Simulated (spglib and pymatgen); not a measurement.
# La2Al2Ge: one structure

```yaml
crystal:
  lattice:
    - [2.08238, -13.54036, 0.00000]
    - [2.08238, 13.54036, 0.00000]
    - [0.00000, 0.00000, 4.57906]
  atoms:
    - { symbol: La, position: [0.20495, 0.79505, 0.75000] }
    - { symbol: La, position: [0.79505, 0.20495, 0.25000] }
    - { symbol: La, position: [0.57491, 0.42509, 0.75000] }
    - { symbol: La, position: [0.42509, 0.57491, 0.25000] }
    - { symbol: Al, position: [0.88121, 0.11879, 0.75000] }
    - { symbol: Al, position: [0.11879, 0.88121, 0.25000] }
    - { symbol: Al, position: [0.97653, 0.02347, 0.75000] }
    - { symbol: Al, position: [0.02347, 0.97653, 0.25000] }
    - { symbol: Ge, position: [0.32652, 0.67348, 0.75000] }
    - { symbol: Ge, position: [0.67348, 0.32652, 0.25000] }
```

Problem. Give it as an XYZ file.

Solution. 
```xyz
10
Lattice="2.0824 -13.5404 0.0000 2.0824 13.5404 0.0000 0.0000 0.0000 4.5791" Properties=species:S:1:pos:R:3 pbc="T T T"
La     2.0824     7.9902     3.4343
La     2.0824    -7.9902     1.1448
La     2.0824    -2.0286     3.4343
La     2.0824     2.0286     1.1448
Al     2.0824   -10.3234     3.4343
Al     2.0824    10.3234     1.1448
Al     2.0824   -12.9048     3.4343
Al     2.0824    12.9048     1.1448
Ge     2.0824     4.6980     3.4343
Ge     2.0824    -4.6980     1.1448
```

Coordinates from mp-1079988 of the Materials Project (computed, not measured). Worked out with spglib and pymatgen to 0.01 Å.
